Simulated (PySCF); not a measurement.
Gas-phase reaction: 2 B3O3H3 + O3 → 3 B2O2 + 3 H2O

Method: PySCF energies plus ideal-gas RRHO corrections (1 bar). Table values come from the NASA 1993 polynomials. After a fit of one offset per element over all species, the range-separated, M06-2X, PBE0/def2-QZVP and CCSD(T)/def2-TZVPP enthalpies, where run, lie to one side of the table for B3O3H3 (+31 kJ/mol), O3 (+19 kJ/mol): a fault of the table's entry, another state or a shared error of the levels is possible; this was not checked at source. † marks an energy on the PBE0/def2-TZVP geometry and frequencies; other levels use their own. CCSD(T) freezes the core. 6-31G* has spherical d functions here. All species are closed-shell singlets. B3LYP is the form with VWN-RPA correlation. For this reaction the table lies outside the span of B3LYP, CCSD(T), M06-2X, MP2, PBE0, r2SCAN, ωB97M-V, ωB97X-V in their largest bases here; which side is off was not settled. CCSD(T) isn't extrapolated to the basis-set limit; its ΔH°(298 K) is 84.5 kJ in def2-SVP and 84.1 kJ in def2-TZVPP. The harmonic model lacks anharmonicity and excited electronic states, which grow with temperature; levels with a mode under 35 cm⁻¹ are left out. Strong static correlation: O3. The table's entry may be an old estimate for B3O3H3, B2O2 (not checked at source). Warning, large T1 diagnostic: B2O2, O3 (CCSD(T)/def2-TZVPP†).

ΔH° and ΔS° at 298 K: table 200 kJ, 472 J/K; B3LYP/6-31G* 266 kJ, 498 J/K; BLYP/def2-TZVP† 34 kJ, 497 J/K; CCSD(T)/def2-TZVPP† 84 kJ, 497 J/K.

Problem. With the heat capacities included, give log10 K at 1200, 1400, 1600, 1800, 2500 K for each.

Solution. 
```json
[
 {"T (K)": "1200", "table": "16.4", "B3LYP/6-31G*": "15.1", "BLYP/def2-TZVP†": "25.2", "CCSD(T)/def2-TZVPP†": "23.0"},
 {"T (K)": "1400", "table": "17.5", "B3LYP/6-31G*": "16.7", "BLYP/def2-TZVP†": "25.3", "CCSD(T)/def2-TZVPP†": "23.5"},
 {"T (K)": "1600", "table": "18.3", "B3LYP/6-31G*": "17.8", "BLYP/def2-TZVP†": "25.4", "CCSD(T)/def2-TZVPP†": "23.8"},
 {"T (K)": "1800", "table": "18.9", "B3LYP/6-31G*": "18.7", "BLYP/def2-TZVP†": "25.4", "CCSD(T)/def2-TZVPP†": "24.0"},
 {"T (K)": "2500", "table": "20.1", "B3LYP/6-31G*": "20.5", "BLYP/def2-TZVP†": "25.3", "CCSD(T)/def2-TZVPP†": "24.2"}
]
```
Ten kJ in ΔG° is worth 0.44 decades in K at 1200 K and 0.21 at 2500 K. Holding ΔH° and ΔS° at their 298 K values would give 20.5 (table), 20.4 (B3LYP/6-31G*), 25.3 (BLYP/def2-TZVP†) at 2500 K.
